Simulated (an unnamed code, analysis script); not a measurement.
Records of electronic-structure calculations.

**Easy axis and orbital moments of NaMoO2**

It takes space group R-3m (No. 166, trigonal). The conventional cell has a = 3.234 Å, b = 3.234 Å, c = 15.658 Å, α = 90.00°, β = 90.00°, γ = 120.00°. Na has 6 O at 2.42 Å nearest. Nearest to Mo lie 6 O at 2.15 Å. Nearest to O lie 3 Mo at 2.15 Å and 3 Na at 2.42 Å. Farther neighbours and most contacts between anions are not listed.

```xyz
4
Lattice="1.6168 0.9334 5.2193 -1.6168 0.9334 5.2193 0.0000 -1.8669 5.2193" Properties=species:S:1:pos:R:3 pbc="T T T"
Na    0.0000    0.0000    7.8290
Mo    0.0000    0.0000    0.0000
O     0.0000    0.0000    4.1510
O     0.0000    0.0000   11.5070
```

```
method                                                   : PBE with U = 2.6 eV on Mo d (ortho-atomic projectors), PAW set soft_1; spinors with self-consistent spin–orbit coupling, one run a direction (and 2 further levels or steps)
program                                                  : the unnamed code and analysis script 1
settings of one run                                      : cutoff 420 eV, 6×6×6 k-mesh, Fermi-Dirac occupations, smearing width 0.02 eV, starting moments 0 1.77 0 0 μB
notes                                                    : All of this holds for the ferromagnetic order, the only one run; whether the real compound orders so, or at all, is not tested, and the easy axis hangs on it.
easy direction among those tried, spin–orbit part        : [001]
hardest less easiest direction, mesh 6x6x6               : 1.56 meV a cell of 4 atoms
orbital moment of Mo no. 2 along its axis, moments [001] : -0.081 μB
```

The easy direction among those tried is [001], by 1.56 meV a cell against the hardest one tried, on the mesh 6x6x6. The meshes agree on the spin–orbit part's easy direction.

Measured cost of this study's runs, whether or not they are used above (unnamed code, SCF, NaMoO2, 4 atoms, cutoff 420 eV), on shared hosts:

| level | k-mesh | hardware | runs | wall time |
| --- | --- | --- | --- | --- |
| PBE+U, spin-polarised | 6×6×6 | 4 threads of Arm Neoverse V2 | 1 | 1.4 s |
| PBE+U, spin-orbit | 4×4×4 | 1 thread of Arm Neoverse V2 | 4 | 13 to 47 s each |
| PBE+U, spin-orbit | 6×6×6 | 1 thread of Arm Neoverse V2 | 4 | 26 s to 2.3 min each |

[Logs and program files are shortened in this print: banners, set-up blocks, solver, clock and traceback lines can be left out without a mark of their own.]

[Logs are printed without paths, hosts, clocks, repeated set-up lines and the standing remarks that a program may print on its own settings, such as how far it seeks lower states.]

[Hosts, paths, dates, database ids (printed as entryN), source tags and the programs' standing remarks are cut or masked in the printed files.]
